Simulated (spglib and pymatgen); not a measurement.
# Nb6Zn7: a form to analyse

```yaml
crystal:
  lattice:
    - [2.54921, 1.47179, 9.17177]
    - [-2.54921, 1.47179, 9.17177]
    - [0.00000, -2.94357, 9.17177]
  atoms:
    - { symbol: Nb, position: [0.83551, 0.83551, 0.83551] }
    - { symbol: Nb, position: [0.16449, 0.16449, 0.16449] }
    - { symbol: Nb, position: [0.65000, 0.65000, 0.65000] }
    - { symbol: Nb, position: [0.35000, 0.35000, 0.35000] }
    - { symbol: Nb, position: [0.54487, 0.54487, 0.54487] }
    - { symbol: Nb, position: [0.45513, 0.45513, 0.45513] }
    - { symbol: Zn, position: [0.00000, 0.00000, 0.00000] }
    - { symbol: Zn, position: [0.41418, 0.90659, 0.90659] }
    - { symbol: Zn, position: [0.58582, 0.09342, 0.09342] }
    - { symbol: Zn, position: [0.90658, 0.41418, 0.90659] }
    - { symbol: Zn, position: [0.09341, 0.58582, 0.09342] }
    - { symbol: Zn, position: [0.90658, 0.90658, 0.41418] }
    - { symbol: Zn, position: [0.09341, 0.09341, 0.58582] }
```

Task: Compute the reciprocal basis b1, b2, b3 (a_i·b_j = 2π δ_ij).

Result: rows in 1/Å:
```
 1.2324   0.7115   0.2284
-1.2324   0.7115   0.2284
 0.0000  -1.4230   0.2284
```

Zone volume 1.201 Å⁻³.

Task: Reduce the Γ-centred 6×6×6 Monkhorst–Pack mesh by symmetry and time reversal: how many points are left?

Result: 32 of 216.

Task: Give a standard band path and its points in this reciprocal basis.

Result: This is not unique; one that fits is the path of Hinuma et al. (seekpath, lattice type hR1): Γ–T, T–H_2, H_0–L, L–Γ, Γ–S_0, S_2–F, F–Γ.

| point | k1 | k2 | k3 |
|---|---|---|---|
| Γ | 0.0000 | 0.0000 | 0.0000 |
| T | 0.5000 | 0.5000 | 0.5000 |
| H_2 | 0.8162 | 0.1838 | 0.5000 |
| H_0 | 0.5000 | -0.1838 | 0.1838 |
| L | 0.5000 | 0.0000 | 0.0000 |
| S_0 | 0.3419 | -0.3419 | 0.0000 |
| S_2 | 0.6581 | 0.0000 | 0.3419 |
| F | 0.5000 | 0.0000 | 0.5000 |

The structure is the DFT-relaxed one (GGA, GGA+U or r2SCAN) of Materials Project entry mp-1104372. Worked out with spglib and pymatgen to 0.01 Å.
